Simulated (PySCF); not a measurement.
Gas-phase reaction: 4 (CH₃)₂Si + 4 HF = 2 SiHF₂ + 2 C₄H₁₀ (n-butane) + Si₂H₆

Energies from PySCF, thermal terms from the rigid-rotor harmonic-oscillator model, ideal gas at 1 bar. S°(298 K) at PBE0/def2-TZVP differs from the NASA 1993 table for C₄H₁₀ (n-butane) (-9 J/mol/K); whether the harmonic model or the table's entry is off was not settled. † marks an energy on the PBE0/def2-TZVP geometry and frequencies; other levels use their own. MP2 freezes the core. Open shells (unrestricted): SiHF₂ (multiplicity 2); the rest are closed-shell singlets. No R ln 2 is added for the mirror-image form of (CH₃)₂Si. (CH₃)₂Si, SiHF₂: computed as isolated molecules; such fragments, hydroxides, amides, oligomers or adducts are transient or little studied in the gas. MP2 isn't extrapolated to the basis-set limit; its ΔH°(298 K) is -923.4 kJ in def2-SVP and -881.7 kJ in def2-TZVPP. The harmonic model lacks anharmonicity and excited electronic states, which grow with temperature; levels with a mode under 35 cm⁻¹ are left out. Internal rotation in (CH₃)₂Si, C₄H₁₀ (n-butane), Si₂H₆ is treated as a harmonic vibration of one conformer, which makes the entropy rough.

ΔH° and ΔS° at 298 K: BLYP/def2-TZVP† -837 kJ, -464 J/K; M06-2X/def2-TZVP† -873 kJ, -464 J/K; MP2/def2-TZVPP† -882 kJ, -464 J/K; PBE0/def2-TZVP -900 kJ, -464 J/K.

Question: With the heat capacities included, give log10 K (1 bar) at 500, 1000, 1800, 2000, 2500 K from BLYP/def2-TZVP†, M06-2X/def2-TZVP†, MP2/def2-TZVPP†, PBE0/def2-TZVP.

Answer: 
| T (K) | BLYP/def2-TZVP† | M06-2X/def2-TZVP† | MP2/def2-TZVPP† | PBE0/def2-TZVP |
|---|---|---|---|---|
| 500 | 62.8 | 66.5 | 67.5 | 69.4 |
| 1000 | 18.2 | 20.1 | 20.6 | 21.5 |
| 1800 | -1.2 | -0.2 | 0.1 | 0.6 |
| 2000 | -3.6 | -2.7 | -2.5 | -2.0 |
| 2500 | -7.8 | -7.1 | -6.9 | -6.5 |
